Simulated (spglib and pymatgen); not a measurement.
## IrS₂ structure problem

Here is the system:

```
CELL_PARAMETERS angstrom
     19.96275     0.00000     0.00000
      0.00000     3.58569     0.00000
      0.00000     0.00000     5.66253
ATOMIC_POSITIONS crystal
  Ir 0.80392 0.25000 0.94105
  Ir 0.19608 0.75000 0.05895
  Ir 0.69608 0.75000 0.44105
  Ir 0.30392 0.25000 0.55895
  Ir 0.57731 0.25000 0.92657
  Ir 0.42269 0.75000 0.07343
  Ir 0.92269 0.75000 0.42657
  Ir 0.07731 0.25000 0.57343
  S  0.49137 0.25000 0.22293
  S  0.50863 0.75000 0.77707
  S  0.00863 0.75000 0.72293
  S  0.99137 0.25000 0.27707
  S  0.26353 0.25000 0.17864
  S  0.73647 0.75000 0.82136
  S  0.23647 0.75000 0.67864
  S  0.76353 0.25000 0.32136
  S  0.35885 0.25000 0.93695
  S  0.64115 0.75000 0.06305
  S  0.14115 0.75000 0.43695
  S  0.85885 0.25000 0.56305
  S  0.62343 0.25000 0.54605
  S  0.37657 0.75000 0.45395
  S  0.87657 0.75000 0.04605
  S  0.12343 0.25000 0.95395
```

What is the symmetry of this crystal? Give space group, standard cell and sites.

Orthorhombic, point group mmm, Pearson symbol oP24; the primitive cell holds 24 atoms. Sites, in one of the equivalent choices of origin:

Space group Pnma (No. 62); a = 19.9627 Å, b = 3.5857 Å, c = 5.6625 Å, α = 90.00°, β = 90.00°, γ = 90.00°

```json
[
 {"atom": "Ir", "site": "4c", "symmetry": ".m.", "x": "0.1961", "y": "0.7500", "z": "0.0590"},
 {"atom": "Ir", "site": "4c", "symmetry": ".m.", "x": "0.0773", "y": "0.2500", "z": "0.5734"},
 {"atom": "S", "site": "4c", "symmetry": ".m.", "x": "0.4914", "y": "0.2500", "z": "0.2229"},
 {"atom": "S", "site": "4c", "symmetry": ".m.", "x": "0.2635", "y": "0.2500", "z": "0.1786"},
 {"atom": "S", "site": "4c", "symmetry": ".m.", "x": "0.1411", "y": "0.7500", "z": "0.4369"},
 {"atom": "S", "site": "4c", "symmetry": ".m.", "x": "0.1234", "y": "0.2500", "z": "0.9540"}
]
```

Structure: Materials Project mp-2833, relaxed with DFT. By spglib and pymatgen, symprec 0.01 Å.
